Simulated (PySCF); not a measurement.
Gas-phase reaction: 2 GaNH2 + 2 NH3 = Ga2H6 + 4 NH

Energies from PySCF, thermal terms from the rigid-rotor harmonic-oscillator model, ideal gas at 1 bar. † marks an energy on the PBE0/def2-TZVP geometry and frequencies; other levels use their own. MP2 freezes the core. 6-31G* has spherical d functions here. Open shells (unrestricted): NH (multiplicity 3); the rest are closed-shell singlets. B3LYP is the form with VWN-RPA correlation. Ga: all electrons, no relativistic terms. GaNH2, Ga2H6: computed as isolated molecules; such fragments, hydroxides, amides, oligomers or adducts are transient or little studied in the gas. MP2 isn't extrapolated to the basis-set limit; its ΔH°(298 K) is 1417.3 kJ in def2-SVP and 1522.0 kJ in def2-TZVPP. The harmonic model lacks anharmonicity and excited electronic states, which grow with temperature; levels with a mode under 35 cm⁻¹ are left out.

ΔH° and ΔS° at 298 K: B3LYP/6-31G* 1425 kJ, 135 J/K; BLYP/def2-TZVP† 1523 kJ, 134 J/K; MP2/def2-TZVPP† 1522 kJ, 134 J/K; PBE/def2-SVP 1533 kJ, 134 J/K; PBE0/def2-TZVP 1451 kJ, 134 J/K.

Q: With the heat capacities included, give log10 K (1 bar) at 500, 800, 1000, 1400, 1800 K from B3LYP/6-31G*, BLYP/def2-TZVP†, MP2/def2-TZVPP†, PBE/def2-SVP, PBE0/def2-TZVP.

A: 
| T (K) | B3LYP/6-31G* | BLYP/def2-TZVP† | MP2/def2-TZVPP† | PBE/def2-SVP | PBE0/def2-TZVP |
|---|---|---|---|---|---|
| 500 | -141.6 | -151.9 | -151.8 | -153.0 | -144.4 |
| 800 | -85.3 | -91.8 | -91.7 | -92.4 | -87.1 |
| 1000 | -66.4 | -71.6 | -71.6 | -72.1 | -67.9 |
| 1400 | -44.6 | -48.4 | -48.4 | -48.8 | -45.7 |
| 1800 | -32.4 | -35.4 | -35.4 | -35.7 | -33.3 |
